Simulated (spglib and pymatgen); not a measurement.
## Zr4CoNi in I422

Space group I422 (No. 97); a = b = 6.377 Å, c = 5.374 Å, α = β = γ = 90.00°

```csv
atom,site,symmetry,x,y,z
Zr,8j,..2,0.3325,0.1675,0.2500
Co,2a,422,0.0000,0.0000,0.0000
Ni,2b,422,0.0000,0.0000,0.5000
```

**Question.** What layers does a cut along (101) meet, and what is the surface unit cell?

**Answer.** Surface mesh 5.249 Å × 5.249 Å, angle 105.2°, area 26.59 Å². The stacking repeats (up to a lateral shift) every 4.109 Å. Layers (atoms within 0.1 Å grouped), per mesh:

```json
[
 {"layer": "1", "height (Å)": "0.00", "atoms": "Zr", "gap to next (Å)": "0.34"},
 {"layer": "2", "height (Å)": "0.34", "atoms": "Ni", "gap to next (Å)": "0.34"},
 {"layer": "3", "height (Å)": "0.68", "atoms": "Zr", "gap to next (Å)": "1.38"},
 {"layer": "4", "height (Å)": "2.05", "atoms": "Zr", "gap to next (Å)": "0.34"},
 {"layer": "5", "height (Å)": "2.39", "atoms": "Co", "gap to next (Å)": "0.34"},
 {"layer": "6", "height (Å)": "2.73", "atoms": "Zr", "gap to next (Å)": "1.38"}
]
```

Coordinates from mp-1215379 of the Materials Project (computed, not measured). (spglib and pymatgen; tolerance 0.01 Å.)
